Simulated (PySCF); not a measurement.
Gas-phase reaction: GeF4 ⇌ GeF3 + F

Energies from PySCF, thermal terms from the rigid-rotor harmonic-oscillator model, ideal gas at 1 bar. † marks an energy on the PBE0/def2-TZVP geometry and frequencies; other levels use their own. 6-31G* has spherical d functions here. Open shells (unrestricted): GeF3 (multiplicity 2), F (multiplicity 2); the rest are closed-shell singlets. Spin-orbit splitting is ignored; it lowers the true energy and changes the entropy of F. Ge: all electrons, no relativistic terms. GeF3: computed as isolated molecules; such fragments, hydroxides, amides, oligomers or adducts are transient or little studied in the gas.

HF/6-31G* gives ΔH°(298 K) = 372 kJ.

Q: What do HF/def2-TZVP†, ωB97M-V/def2-TZVP†, M06-2X/def2-TZVP† give?

A: HF/def2-TZVP†: 387 kJ; ωB97M-V/def2-TZVP†: 524 kJ; M06-2X/def2-TZVP†: 540 kJ. For scale, ΔH°(298 K) is 372 kJ at this level, 524 kJ at ωB97M-V/def2-TZVP†, and runs from 372 to 606 kJ over the 20 levels computed († marks an energy on the PBE0/def2-TZVP geometry).
